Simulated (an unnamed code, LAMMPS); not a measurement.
# Which site? a vacancy of Sc in glassy 75Sc2O3-25SiO2 (mol %) (72 atoms), part 3 of 3

At which site of glassy 75Sc2O3-25SiO2 (mol %) (72 atoms) does a vacancy of Sc cost least, and what about the site decides it?

unnamed code; Kohn-Sham DFT, PBE, PAW (set soft_1), plane waves.

The cell: 24 Sc, 4 Si and 44 O. The quench rate of 5 K/ps far exceeds what a furnace or splat quench reaches. The starting topology of bonds comes from the classical model. Only the Γ point is sampled, in a cell whose shortest periodic width is 10 Å.

So far. Step 2 (Single point at the start): The r.m.s. force at the start is 1.0 eV/Å. Step 3 (Relaxation): The relaxation converged after 8 steps, 4.75 eV below its start, with a largest force component of 0.035 eV/Å.

### Step 5. Vacancy of Sc, site Sc15

The site has 4 bonded neighbours (O4) at 2.04 Å on average, by cutoffs that count no bonds between two metal atoms or like ions. The change is made in the relaxed cell and the atoms are relaxed again, with spin allowed.

input.yaml

```yaml
crystal:
  lattice:
    - [9.73579, 0.0, 0.0]
    - [0.0, 9.73579, 0.0]
    - [0.0, 0.0, 9.73579]
  atoms:
    [... atom lines 1 to 11 left out ...]
    - { symbol: Sc, position: [0.49989, 0.39741, 0.99876] }
    - { symbol: Sc, position: [0.46808, 0.38465, 0.64777] }
    - { symbol: Sc, position: [0.85652, 0.03448, 0.45606] }
    - { symbol: Sc, position: [0.31106, 0.29255, 0.28427] }
    - { symbol: Sc, position: [0.17086, 0.42441, 0.83165] }
    - { symbol: Sc, position: [0.21404, 0.92275, 0.52887] }
    - { symbol: Sc, position: [0.81316, 0.40058, 0.06266] }
    [... atom lines 19 to 71 left out ...]
magnetization:
  spin_polarized: true
kpoints:
  mp_grid: { grid: [1, 1, 1] }
hamiltonian:
  xc: pbe
  pseudopotentials: { kind: paw, paw: { folder: soft_1 } }
scf:
  occupations: { method: fermi_dirac, width: 0.025 }
  lower_state_search: "off"
output:
  forces: true
  eigenvalues: true
relax:
  f_tol: 0.05
  max_steps: 90
```

Run with:

```sh
> dft run input.yaml --threads 4 --pin off --max-ram 8192MiB --backend cpu --events-out ev --progress --plain --runs-dir out
```

Numbers of over 12 decimals in the logs are rounded to 6 here.

Output:

```text
[...]
Crystal: 71 atoms, lattice volume = 922.813 Å³
Basis set: ecut = 420 eV, 17941 PW (Γ), exchange–correlation on 144×144×144 points (8 copies of the dense FFT grid, shifted against one another)
Bands: 339, of which v1, the nominal top of the filled ones, is band 267 counted from 1 (266 counted from 0)
Symmetry: 1 space group operations
[...]
k-points: 1
[...]
Starting moments: Σ|m| = 2.4 μB on 4 of 71 sites
[...]
SCF iter   1: F=—  HF=-76769.932798 eV  |F-HF|=—  |Δ(HF+E_count)|=         —  Δρ=4.30e-2 (↑3.58e-2 ↓4.30e-2)  dr2=1.12e2  dr2_m=1.02e0  M=2.703 μB ∫|m|=3.215 μB  β_m=0.30  ethr=3.10e-3  ⟨swp⟩=4.0  Hψ=2412  notcnv=0  defer=71
[...]
spin=Collinear: Resta preconditioning applied to the charge; magnetization (m = ρ↑ − ρ↓) channel mixes plain (no charge-response kernel on spin).
SCF iter   2: F=—  HF=-76758.318179 eV  |F-HF|=—  |Δ(HF+E_count)|=    1.16e1  Δρ=3.64e-2 (↑2.34e-2 ↓3.64e-2)  dr2=6.08e1  dr2_m=1.15e0  M=1.809 μB ∫|m|=2.381 μB  β_m=0.30  ethr=3.10e-3  ⟨swp⟩=2.0  Hψ=1102  notcnv=0  defer=132
[...]
SCF iter  15: F=—  HF=-76748.843433 eV  |F-HF|=—  |Δ(HF+E_count)|=   2.08e-2  Δρ=5.57e-3 (↑1.40e-3 ↓5.57e-3)  dr2=7.09e-1  dr2_m=4.14e-2  M=3.000 μB ∫|m|=3.306 μB  β_m=0.30  ethr=1.22e-4  ⟨swp⟩=1.0  Hψ=546  notcnv=0  defer=132
[...]
spin-set hold released at iteration 15 (site moments contracting): the magnetisation degrees of freedom join the quasi-Newton model from the next iteration; the mixer history was flushed
SCF iter  16: F=—  HF=-76748.939820 eV  |F-HF|=—  |Δ(HF+E_count)|=   9.64e-2  Δρ=1.93e-2 (↑1.19e-3 ↓1.93e-2)  dr2=5.99e0  dr2_m=7.60e-1  M=3.000 μB ∫|m|=3.381 μB  β_m=0.16  ethr=1.22e-4  ⟨swp⟩=3.0  Hψ=854  notcnv=0  defer=132  recentre
[...]
SCF iter  29: F=-76748.841574 eV  HF=-76748.841586 eV  |F-HF|=1.23e-5  |Δ(HF+E_count)|=   1.14e-6  Δρ=3.86e-5 (↑8.66e-6 ↓3.86e-5)  dr2=1.74e-5  dr2_m=3.44e-6  M=3.000 μB ∫|m|=3.334 μB  ethr=1.17e-8  ⟨swp⟩=14.0  Hψ=3460  notcnv=0
SCF 1 converged in 29 iterations: F = -76748.841574 eV  dr2 = 1.74e-5
[...]
relax step   1: F+E_penalty+E_count = -76748.84157408 eV  Δ(F+E_penalty+E_count) = +0.000e0 eV  max|allowed force component| = 1.392e0 eV/Å  Δτ_max = 0.0000 Å  (29 SCF iters, dr2 threshold 6.25e-5 eV, accepted)
[... from here on, the SCF cycles and remarks between the steps are left out ...]
relax step   2: F+E_penalty+E_count = -76749.58906695 eV  Δ(F+E_penalty+E_count) = -7.475e-1 eV  max|allowed force component| = 8.970e-1 eV/Å  Δτ_max = 0.1979 Å  (17 SCF iters, dr2 threshold 1.00e-4 eV, accepted)
relax step   3: F+E_penalty+E_count = -76750.03491346 eV  Δ(F+E_penalty+E_count) = -4.458e-1 eV  max|allowed force component| = 4.379e-1 eV/Å  Δτ_max = 0.1926 Å  (18 SCF iters, dr2 threshold 5.03e-5 eV, accepted)
relax step   4: F+E_penalty+E_count = -76750.27050595 eV  Δ(F+E_penalty+E_count) = -2.356e-1 eV  max|allowed force component| = 4.061e-1 eV/Å  Δτ_max = 0.2000 Å  (15 SCF iters, dr2 threshold 4.57e-5 eV, accepted)
relax step   5: F+E_penalty+E_count = -76750.48065368 eV  Δ(F+E_penalty+E_count) = -2.101e-1 eV  max|allowed force component| = 3.430e-1 eV/Å  Δτ_max = 0.1951 Å  (15 SCF iters, dr2 threshold 3.93e-5 eV, accepted)
relax step   6: F+E_penalty+E_count = -76750.55743537 eV  Δ(F+E_penalty+E_count) = -7.678e-2 eV  max|allowed force component| = 3.407e-1 eV/Å  Δτ_max = 0.2000 Å  (12 SCF iters, dr2 threshold 8.39e-5 eV, accepted)
relax step   7: F+E_penalty+E_count = -76750.60923338 eV  Δ(F+E_penalty+E_count) = -5.180e-2 eV  max|allowed force component| = 2.473e-1 eV/Å  Δτ_max = 0.0573 Å  (12 SCF iters, dr2 threshold 8.28e-5 eV, accepted)
relax step   8: F+E_penalty+E_count = -76750.47816493 eV  Δ(F+E_penalty+E_count) = +1.311e-1 eV  max|allowed force component| = 5.471e-1 eV/Å  Δτ_max = 0.2000 Å  (13 SCF iters, dr2 threshold 3.22e-5 eV, rejected (line search))
relax step   9: F+E_penalty+E_count = -76750.65341194 eV  Δ(F+E_penalty+E_count) = -4.418e-2 eV  max|allowed force component| = 1.555e-1 eV/Å  Δτ_max = 0.0828 Å  (18 SCF iters, accepted)
relax step  10: F+E_penalty+E_count = -76750.68795438 eV  Δ(F+E_penalty+E_count) = -3.454e-2 eV  max|allowed force component| = 1.662e-1 eV/Å  Δτ_max = 0.1000 Å  (11 SCF iters, dr2 threshold 9.57e-6 eV, accepted)
relax step  11: F+E_penalty+E_count = -76750.75707540 eV  Δ(F+E_penalty+E_count) = -6.912e-2 eV  max|allowed force component| = 2.032e-1 eV/Å  Δτ_max = 0.1440 Å  (14 SCF iters, dr2 threshold 1.09e-5 eV, accepted)
relax step  12: F+E_penalty+E_count = -76750.82320734 eV  Δ(F+E_penalty+E_count) = -6.613e-2 eV  max|allowed force component| = 4.156e-1 eV/Å  Δτ_max = 0.1950 Å  (13 SCF iters, dr2 threshold 4.13e-5 eV, accepted)
relax step  13: F+E_penalty+E_count = -76750.91603659 eV  Δ(F+E_penalty+E_count) = -9.283e-2 eV  max|allowed force component| = 3.268e-1 eV/Å  Δτ_max = 0.0762 Å  (10 SCF iters, dr2 threshold 1.00e-4 eV, accepted)
relax step  14: F+E_penalty+E_count = -76750.95467643 eV  Δ(F+E_penalty+E_count) = -3.864e-2 eV  max|allowed force component| = 4.060e-1 eV/Å  Δτ_max = 0.1254 Å  (11 SCF iters, dr2 threshold 6.60e-5 eV, accepted)
relax step  15: F+E_penalty+E_count = -76750.99421529 eV  Δ(F+E_penalty+E_count) = -3.954e-2 eV  max|allowed force component| = 2.275e-1 eV/Å  Δτ_max = 0.0787 Å  (10 SCF iters, dr2 threshold 1.00e-4 eV, accepted)
relax step  16: F+E_penalty+E_count = -76751.00549532 eV  Δ(F+E_penalty+E_count) = -1.128e-2 eV  max|allowed force component| = 1.531e-1 eV/Å  Δτ_max = 0.0519 Å  (10 SCF iters, dr2 threshold 1.62e-5 eV, accepted)
relax step  17: F+E_penalty+E_count = -76751.01816819 eV  Δ(F+E_penalty+E_count) = -1.267e-2 eV  max|allowed force component| = 8.183e-2 eV/Å  Δτ_max = 0.0279 Å  (12 SCF iters, dr2 threshold 7.36e-6 eV, accepted)
relax step  18: F+E_penalty+E_count = -76751.00831281 eV  Δ(F+E_penalty+E_count) = +9.855e-3 eV  max|allowed force component| = 2.070e-1 eV/Å  Δτ_max = 0.0993 Å  (17 SCF iters, rejected (line search))
relax step  19: F+E_penalty+E_count = -76751.02963648 eV  Δ(F+E_penalty+E_count) = -1.147e-2 eV  max|allowed force component| = 8.247e-2 eV/Å  Δτ_max = 0.0487 Å  (14 SCF iters, accepted)
relax step  20: F+E_penalty+E_count = -76751.05066642 eV  Δ(F+E_penalty+E_count) = -2.103e-2 eV  max|allowed force component| = 1.395e-1 eV/Å  Δτ_max = 0.0976 Å  (14 SCF iters, accepted)
relax step  21: F+E_penalty+E_count = -76751.07051983 eV  Δ(F+E_penalty+E_count) = -1.985e-2 eV  max|allowed force component| = 2.480e-1 eV/Å  Δτ_max = 0.1460 Å  (11 SCF iters, dr2 threshold 1.95e-5 eV, accepted)
relax step  22: F+E_penalty+E_count = -76751.09675257 eV  Δ(F+E_penalty+E_count) = -2.623e-2 eV  max|allowed force component| = 2.027e-1 eV/Å  Δτ_max = 0.0503 Å  (9 SCF iters, dr2 threshold 6.15e-5 eV, accepted)
relax step  23: F+E_penalty+E_count = -76751.00757813 eV  Δ(F+E_penalty+E_count) = +8.917e-2 eV  max|allowed force component| = 5.148e-1 eV/Å  Δτ_max = 0.2000 Å  (9 SCF iters, dr2 threshold 2.74e-5 eV, rejected (line search))
relax step  24: F+E_penalty+E_count = -76751.10934062 eV  Δ(F+E_penalty+E_count) = -1.259e-2 eV  max|allowed force component| = 2.566e-1 eV/Å  Δτ_max = 0.0855 Å  (16 SCF iters, accepted)
relax step  25: F+E_penalty+E_count = -76751.11977046 eV  Δ(F+E_penalty+E_count) = -1.043e-2 eV  max|allowed force component| = 1.508e-1 eV/Å  Δτ_max = 0.0671 Å  (7 SCF iters, dr2 threshold 4.40e-5 eV, accepted)
relax step  26: F+E_penalty+E_count = -76751.12475354 eV  Δ(F+E_penalty+E_count) = -4.983e-3 eV  max|allowed force component| = 7.010e-2 eV/Å  Δτ_max = 0.0452 Å  (8 SCF iters, dr2 threshold 7.84e-6 eV, accepted)
relax step  27: F+E_penalty+E_count = -76751.12714225 eV  Δ(F+E_penalty+E_count) = -2.389e-3 eV  max|allowed force component| = 5.568e-2 eV/Å  Δτ_max = 0.0140 Å  (9 SCF iters, accepted)
relax step  28: F+E_penalty+E_count = -76751.12489845 eV  Δ(F+E_penalty+E_count) = +2.244e-3 eV  max|allowed force component| = 1.385e-1 eV/Å  Δτ_max = 0.0221 Å  (10 SCF iters, rejected (line search))
relax step  29: F+E_penalty+E_count = -76751.12835800 eV  Δ(F+E_penalty+E_count) = -1.216e-3 eV  max|allowed force component| = 3.224e-2 eV/Å  Δτ_max = 0.0093 Å  (10 SCF iters, accepted)
SCF converged after 10 iterations
Magnetization: 2.9967 μB (267.9983 up, 265.0017 down)
Absolute magnetization: 3.3411 μB (∫|ρ↑−ρ↓|, with the PAW one-centre terms)
[...]
Per-site moments (μB) at R_I (Å): [(0.00627145, 0.816233), (0.000330869, 0.817510), (-0.00197815, 0.823501), (-0.00166262, 0.811240), (-0.000237481, 0.818910), [...]
Free energy (F): -76751.128358 eV
[...]
Internal energy: -76751.125891 eV  (E = F + TS)
E sigma→0 (E₀):  -76751.127124 eV
Entropy (-TS):   -0.002467 eV (-0.035 meV/atom)
Fermi energy:    6.437685 eV
[...]
--- Forces (eV/Å), atoms counted from 1 ---
  atom   1  Sc    -0.00259440    -0.00169560     0.00430485
  atom   2  Sc    -0.00062800    -0.00215970    -0.00047399
  atom   3  Sc     0.00682589     0.00946756     0.00047511
  atom   4  Sc     0.00730803    -0.00945366    -0.00343364
  atom   5  Sc    -0.00018626     0.00096850    -0.00856565
  atom   6  Sc     0.01608100     0.01340998    -0.00391306
  atom   7  Sc    -0.00287583     0.00397508     0.00117052
  atom   8  Sc     0.00592836     0.00420190    -0.00428109
  atom   9  Sc     0.00619672    -0.00563939     0.00026893
  atom  10  Sc    -0.00045500     0.00034607    -0.00054409
  atom  11  Sc    -0.00118849     0.00902538     0.00616698
  atom  12  Sc     0.00591443    -0.00284319    -0.00377151
  atom  13  Sc    -0.00025357    -0.00171363     0.00943670
  atom  14  Sc    -0.00248072    -0.00582004    -0.00340905
[...]
atom  70  O      0.00359404    -0.00144854     0.00042424
  atom  71  O     -0.00859994    -0.00294902     0.00426940
  max |Σ_I F_I| component: 8.48e-5 eV/Å
--- Band table (eV) ---
[...]
--- Relaxed structure (29 steps of the walk, 25 accepted, 0 SCFs on fresh bases) ---
  F+E_penalty+E_count = -76751.12835800 eV   max|allowed force component| = 3.224e-2 eV/Å
  atoms:
    - { symbol: Sc, position: [0.296953, 0.623816, 0.147402] }
    - { symbol: Sc, position: [0.835843, 0.951917, 0.987273] }
    - { symbol: Sc, position: [0.785729, 0.621464, 0.487649] }
    - { symbol: Sc, position: [0.045469, 0.188396, 0.038131] }
[...]
- { symbol: O, position: [0.443488, 0.104224, 0.275108] }
```

Wall time 10 min (4 threads of Arm Neoverse V2, shared host); peak memory 2.1 GiB.

The relaxation converged after 29 steps, 2.29 eV below its start, with a largest force component of 0.032 eV/Å.

The surroundings of the place of the removed atom, after relaxation: 13 atoms, nearest first, with positions taken from that point. Atoms keep their numbers of the cell before the removal, where the removed atom was number 15.

| atom | x | y | z | distance (Å) | bonds | moment (μB) |
| --- | --- | --- | --- | --- | --- | --- |
| O40 | -1.46 | -0.63 | 1.58 | 2.24 | 4 | 0.01 |
| O64 | -1.61 | 0.34 | -1.55 | 2.26 | 3 | 0.01 |
| O59 | 2.22 | 1.36 | 0.48 | 2.65 | 4 | 0.78 |
| O56 | 0.48 | -2.57 | -0.52 | 2.66 | 3 | 0.01 |
| Sc21 | -0.96 | -2.52 | 0.79 | 2.81 | 5 | 0.00 |
| Sc3 | -0.32 | 1.72 | -2.21 | 2.82 | 5 | 0.00 |
| O47 | 1.77 | -0.23 | 2.35 | 2.95 | 4 | 0.32 |
| O46 | -0.37 | 2.97 | -0.59 | 3.05 | 3 | 0.00 |
| Sc19 | -0.16 | -0.45 | 3.13 | 3.17 | 6 | 0.00 |
| O45 | 1.73 | 1.96 | -1.84 | 3.20 | 3 | 0.28 |
| O29 | 0.35 | -0.01 | -3.22 | 3.24 | 3 | 0.01 |
| Sc13 | -3.15 | -0.50 | -0.61 | 3.24 | 6 | 0.00 |
| O36 | 3.18 | -0.70 | -0.83 | 3.36 | 3 | 0.06 |

The column of bonds counts only the pairs O-Sc within 2.88 Å, O-Si within 2.08 Å; other neighbours, such as metal atoms beside each other in a compound, aren't counted, and periodic images can show an atom twice.

The largest move is 0.92 Å, by Sc3.

### Step 6. Vacancy of Sc, site Sc24

The site has 7 bonded neighbours (O7) at 2.25 Å on average. 

Input and log are left out; they have the form of those shown for this kind of step.

Elapsed: 4.7 min, on 4 threads of Arm Neoverse V2, shared host; peak memory 2 GiB.

The relaxation converged after 13 steps, 2.11 eV below its start, with a largest force component of 0.042 eV/Å.

The surroundings of the place of the removed atom, after relaxation: 10 atoms, nearest first, with positions taken from that point. Atoms keep their numbers of the cell before the removal, where the removed atom was number 24.

```
atom      x      y      z  distance (Å)  bonds  moment (μB)
 O62   1.77  -1.36   0.53          2.29      2         0.01
 O42  -0.86  -2.22  -0.11          2.38      2         0.00
 O53   0.11   0.93   2.27          2.46      3         0.44
 O31  -0.62   2.36  -0.48          2.49      3         0.02
 O43   2.04   0.73  -1.39          2.58      3         0.03
 O72  -0.62   0.27  -2.51          2.59      3         0.08
 O37  -2.43   0.11   1.49          2.85      3         0.01
 Sc5   1.37   2.57  -0.99          3.07      5         0.00
Sc18  -2.63  -1.53   0.44          3.08      5         0.00
Sc13  -0.45   2.81   1.45          3.19      5        -0.01
```

The column of bonds counts only the pairs O-Sc within 2.76 Å, O-Si within 2.12 Å; other neighbours, such as metal atoms beside each other in a compound, aren't counted, and periodic images can show an atom twice.

The largest move is 0.42 Å, by O43.

### Step 7. Vacancy of Sc, site Sc4

The site has 6 bonded neighbours (O6) at 2.14 Å on average. 

Input and log are left out; they have the form of those shown for this kind of step.

Run time: 4.6 min. Hardware: 4 threads of Arm Neoverse V2, shared host; peak memory 2 GiB.

The relaxation converged after 13 steps, 2.24 eV below its start, with a largest force component of 0.048 eV/Å.

### Step 8. Vacancy of Sc, site Sc5

The site has 5 bonded neighbours (O5) at 2.10 Å on average. 

Input and log are left out; they have the form of those shown for this kind of step.

It took 5.6 min on 4 threads of Arm Neoverse V2, shared host; peak memory 2 GiB.

The relaxation converged after 16 steps, 2.53 eV below its start, with a largest force component of 0.044 eV/Å.

The surroundings of the place of the removed atom, after relaxation: 14 atoms, nearest first, with positions taken from that point. Atoms keep their numbers of the cell before the removal, where the removed atom was number 5.

| atom | x | y | z | distance (Å) | bonds | moment (μB) |
| --- | --- | --- | --- | --- | --- | --- |
| O31 | -2.13 | -0.55 | 0.72 | 2.32 | 3 | 0.00 |
| O64 | 0.17 | 1.21 | 1.97 | 2.32 | 3 | 0.02 |
| O43 | 0.49 | -2.27 | -0.32 | 2.34 | 3 | 0.01 |
| O33 | -0.27 | -0.22 | -2.42 | 2.45 | 3 | 0.04 |
| O29 | 2.26 | 0.74 | 0.61 | 2.46 | 3 | 0.30 |
| Sc3 | 1.09 | 2.52 | 0.79 | 2.86 | 5 | -0.01 |
| Sc13 | -1.58 | 0.24 | 2.43 | 2.91 | 5 | 0.00 |
| Sc24 | -1.21 | -2.53 | 0.80 | 2.92 | 6 | 0.00 |
| Sc8 | -0.18 | -2.27 | -2.22 | 3.18 | 6 | 0.00 |
| O44 | -0.49 | 3.24 | -0.40 | 3.30 | 3 | 0.00 |
| O32 | 2.79 | -0.46 | -1.75 | 3.33 | 3 | 0.10 |
| Si25 | 3.33 | -0.28 | -0.21 | 3.35 | 4 | 0.00 |
| O72 | -1.99 | -2.43 | -1.21 | 3.37 | 4 | 0.01 |
| Sc16 | -3.18 | -0.57 | -1.00 | 3.38 | 5 | 0.00 |

The column of bonds counts only the pairs O-Sc within 2.77 Å, O-Si within 2.08 Å; other neighbours, such as metal atoms beside each other in a compound, aren't counted, and periodic images can show an atom twice.

The largest move is 0.92 Å, by Sc3.

### Step 9. Vacancy of Sc, site Sc1

The site has 6 bonded neighbours (O6) at 2.18 Å on average. 

Input and log are left out; they have the form of those shown for this kind of step.

The job ended after 7.3 min (4 threads of Arm Neoverse V2, shared host; peak memory 2.1 GiB; 29 min of CPU time).

The relaxation converged after 21 steps, 2.04 eV below its start, with a largest force component of 0.030 eV/Å.

The surroundings of the place of the removed atom, after relaxation: 11 atoms, nearest first, with positions taken from that point. Atoms keep their numbers of the cell before the removal, where the removed atom was number 1.

```
atom      x      y      z  distance (Å)  bonds  moment (μB)
 O58   0.61  -1.98   0.02          2.07      2         0.08
 O51  -0.95  -0.01  -1.89          2.12      3         0.16
 O69   1.21   1.63   0.71          2.15      3         0.03
 O71   1.93   0.00  -1.55          2.48      3         0.44
 O57   0.51   0.04   2.85          2.89      2         0.07
Si27   1.51   1.19   2.28          2.98      4         0.00
 Sc7  -2.84   0.10  -1.05          3.03      6         0.00
Sc22   0.51   1.19  -2.79          3.08      6        -0.01
 O70  -2.91   0.95   0.79          3.16      3         0.00
Sc12   1.92  -2.14  -1.34          3.17      6        -0.01
Sc10   3.09   0.93  -0.08          3.22      5        -0.01
```

The column of bonds counts only the pairs O-Sc within 2.76 Å, O-Si within 2.12 Å; other neighbours, such as metal atoms beside each other in a compound, aren't counted, and periodic images can show an atom twice.

The largest move is 0.96 Å, by O70.

### Step 10. Vacancy of Sc, site Sc10

The site has 5 bonded neighbours (O5) at 2.11 Å on average. 

Input and log are left out; they have the form of those shown for this kind of step.

The job ended after 7.3 min (4 threads of Arm Neoverse V2, shared host; peak memory 2 GiB).

The relaxation converged after 17 steps, 2.03 eV below its start, with a largest force component of 0.036 eV/Å.

The surroundings of the place of the removed atom, after relaxation: 10 atoms, nearest first, with positions taken from that point. Atoms keep their numbers of the cell before the removal, where the removed atom was number 10.

```csv
atom,x,y,z,distance (Å),bonds,moment (μB)
O69,-1.97,0.79,0.76,2.25,3,0.05
O50,0.61,2.16,0.30,2.27,2,0.19
O34,2.13,-1.23,-0.17,2.46,2,0.06
O44,-0.13,-0.38,2.50,2.53,2,0.01
O71,-1.71,-1.09,-1.51,2.53,3,0.57
Si27,-1.60,0.33,2.35,2.86,4,0.00
Sc2,1.89,2.05,-1.16,3.02,5,0.00
Sc1,-3.07,-0.85,0.19,3.19,6,-0.01
Sc3,1.95,-0.41,2.84,3.46,5,0.00
O33,0.14,-3.52,0.48,3.56,4,0.01
```

The column of bonds counts only the pairs O-Sc within 2.76 Å, O-Si within 2.08 Å; other neighbours, such as metal atoms beside each other in a compound, aren't counted, and periodic images can show an atom twice.

The largest move is 0.58 Å, by O36.

### Step 11. The sites compared

All these cells hold the same atoms, so their energies can be compared with no chemical potential.

```csv
site,neighbours,mean distance (Å),atoms within 6 Å,energy over the best site (eV),before relaxation (eV),gain on relaxing (eV),moment (μB)
Sc5,O5,2.10,70,0.00,0.15,2.53,3.0
Sc15,O4,2.04,67,0.10,0.00,2.29,3.0
Sc1,O6,2.18,67,0.54,0.20,2.04,3.0
Sc10,O5,2.11,68,0.79,0.43,2.03,3.0
Sc4,O6,2.14,66,0.89,0.75,2.24,3.0
Sc24,O7,2.25,69,1.15,0.87,2.11,3.0
```

Neighbours are those of the relaxed host within 2.76 Å (O-Sc); other pairs aren't counted.

### Step 12. Findings

The cheapest site is Sc5 (5 neighbours, O5); the dearest, Sc24 (7 neighbours, O7), costs 1.1 eV more. By coordination the energies over the best site are 0.10 eV with 4 neighbours, 0.00 to 0.79 eV with 5 neighbours, 0.54 to 0.89 eV with 6 neighbours and 1.15 eV with 7 neighbours. Relaxation changes the order: the best site before relaxing was Sc15.

**Limits.** Defects are neutral and interact with their images. The reference ran with fixed occupations, but 6 of the 6 defect cells with fermi-dirac smearing of 0.025 eV, spin polarised. In a disordered cell the relaxation can also rearrange atoms far from the site. In the spin-polarised runs the search for a state of lower energy was switched off. Only 6 of the 24 Sc sites were tried; unless symmetry makes the others alike to these, a cheaper one may exist. A local or semilocal functional tends to spread out the unpaired spin of such defects.

The DFT runs together took 41 min of wall time.

[Logs are printed without paths, hosts, clocks, repeated set-up lines and the standing remarks that a program may print on its own settings, such as how far it seeks lower states.]

[Hosts, paths, dates, database ids (printed as entryN), source tags and the programs' standing remarks are cut or masked in the printed files.]
